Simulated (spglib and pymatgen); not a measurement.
The cell below is in an arbitrary setting: basis, origin, orientation and order of atoms are not standard.

```
W3(Se2S)2
1.0
    3.27496     0.00000     0.00000
    1.63748     2.83620     0.00000
    0.00000     0.00000    30.25478
S Se W
2 4 3
Direct
  0.05794   0.24322   0.84968
  0.05794   0.24322   0.95174
  0.72461   0.90989   0.07585
  0.72461   0.90989   0.61317
  0.72461   0.90989   0.18825
  0.72461   0.90989   0.72557
  0.05794   0.24322   0.66937
  0.72461   0.90989   0.90071
  0.05794   0.24322   0.13205
```

Problem. Find the space group, the conventional cell and the occupied Wyckoff positions.

Solution. Hexagonal, point group -6m2, Pearson symbol hP9; the primitive cell holds 9 atoms. Sites, in one of the equivalent choices of origin:

Space group P-6m2 (No. 187); a = 3.275 Å, b = 3.275 Å, c = 30.255 Å, α = 90.00°, β = 90.00°, γ = 120.00°

```
atom  site  symmetry       x       y       z
----  ----  --------  ------  ------  ------
W       2g       3m.  0.0000  0.0000  0.2313
W       1c      -6m2  0.3333  0.6667  0.0000
Se      2h       3m.  0.3333  0.6667  0.2875
Se      2h       3m.  0.3333  0.6667  0.1751
S       2g       3m.  0.0000  0.0000  0.0510
```

The structure is the DFT-relaxed one (GGA, GGA+U or r2SCAN) of Materials Project entry mp-1025588. By spglib and pymatgen, symprec 0.01 Å.
